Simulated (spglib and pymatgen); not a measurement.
Given:

```cif
data_Ga16Ho24
_chemical_formula_sum 'Ho24 Ga16'
_space_group_name_H-M_alt 'P 1'
_space_group_IT_number 1
_cell_length_a 10.88784
_cell_length_b 10.88784
_cell_length_c 10.88784
_cell_angle_alpha 116.744
_cell_angle_beta 116.744
_cell_angle_gamma 95.739
loop_
_space_group_symop_operation_xyz
  'x, y, z'
loop_
_atom_site_label
_atom_site_type_symbol
_atom_site_fract_x
_atom_site_fract_y
_atom_site_fract_z
_atom_site_occupancy
Ho1 Ho 0.14687 0.64687 0.50000 1
Ho2 Ho 0.85313 0.35313 0.50000 1
Ho3 Ho 0.64687 0.14687 0.50000 1
Ho4 Ho 0.35313 0.85313 0.50000 1
Ho5 Ho 0.66840 0.16840 0.83680 1
Ho6 Ho 0.33160 0.83160 0.16320 1
Ho7 Ho 0.16840 0.33160 0.50000 1
Ho8 Ho 0.83160 0.66840 0.50000 1
Ho9 Ho 0.06664 0.93149 0.26903 1
Ho10 Ho 0.93336 0.06851 0.73097 1
Ho11 Ho 0.93149 0.66246 0.86485 1
Ho12 Ho 0.06851 0.33754 0.13515 1
Ho13 Ho 0.66246 0.79761 0.73097 1
Ho14 Ho 0.33754 0.20239 0.26903 1
Ho15 Ho 0.79761 0.06664 0.13515 1
Ho16 Ho 0.20239 0.93336 0.86485 1
Ho17 Ho 0.43336 0.70239 0.86485 1
Ho18 Ho 0.56664 0.29761 0.13515 1
Ho19 Ho 0.56851 0.43336 0.73097 1
Ho20 Ho 0.43149 0.56664 0.26903 1
Ho21 Ho 0.83754 0.56851 0.13515 1
Ho22 Ho 0.16246 0.43149 0.86485 1
Ho23 Ho 0.70239 0.83754 0.26903 1
Ho24 Ho 0.29761 0.16246 0.73097 1
Ga1 Ga 0.75000 0.75000 0.00000 1
Ga2 Ga 0.25000 0.25000 0.00000 1
Ga3 Ga 0.00000 0.00000 0.00000 1
Ga4 Ga 0.50000 0.50000 0.00000 1
Ga5 Ga 0.11760 0.61760 0.73520 1
Ga6 Ga 0.88240 0.38240 0.26480 1
Ga7 Ga 0.61760 0.88240 0.50000 1
Ga8 Ga 0.38240 0.11760 0.50000 1
Ga9 Ga 0.87902 0.37902 0.85522 1
Ga10 Ga 0.12098 0.62098 0.14478 1
Ga11 Ga 0.37902 0.52380 0.50000 1
Ga12 Ga 0.62098 0.47620 0.50000 1
Ga13 Ga 0.52380 0.02380 0.14478 1
Ga14 Ga 0.47620 0.97620 0.85522 1
Ga15 Ga 0.02380 0.87902 0.50000 1
Ga16 Ga 0.97620 0.12098 0.50000 1
```

Question: Find the space group, the conventional cell and the occupied Wyckoff positions.

Answer: Tetragonal, point group 4/mmm, Pearson symbol tI80; the primitive cell holds 40 atoms. Sites, in one of the equivalent choices of origin:

Space group I4/mcm (No. 140); a = b = 11.4192 Å, c = 14.6076 Å, α = β = γ = 90.00°

```json
[
 {"atom": "Ho", "site": "8g", "symmetry": "2.mm", "x": "0.0000", "y": "0.5000", "z": "0.1469"},
 {"atom": "Ho", "site": "8h", "symmetry": "m.2m", "x": "0.3316", "y": "0.1684", "z": "0.0000"},
 {"atom": "Ho", "site": "32m", "symmetry": "1", "x": "0.0669", "y": "0.2021", "z": "0.1354"},
 {"atom": "Ga", "site": "4a", "symmetry": "422", "x": "0.0000", "y": "0.0000", "z": "0.2500"},
 {"atom": "Ga", "site": "4c", "symmetry": "4/m..", "x": "0.0000", "y": "0.0000", "z": "0.0000"},
 {"atom": "Ga", "site": "8h", "symmetry": "m.2m", "x": "0.1176", "y": "0.3824", "z": "0.0000"},
 {"atom": "Ga", "site": "16l", "symmetry": "..m", "x": "0.3224", "y": "0.1776", "z": "0.2014"}
]
```

Coordinates from mp-1197194 of the Materials Project (computed, not measured). Worked out with spglib and pymatgen to 0.01 Å.
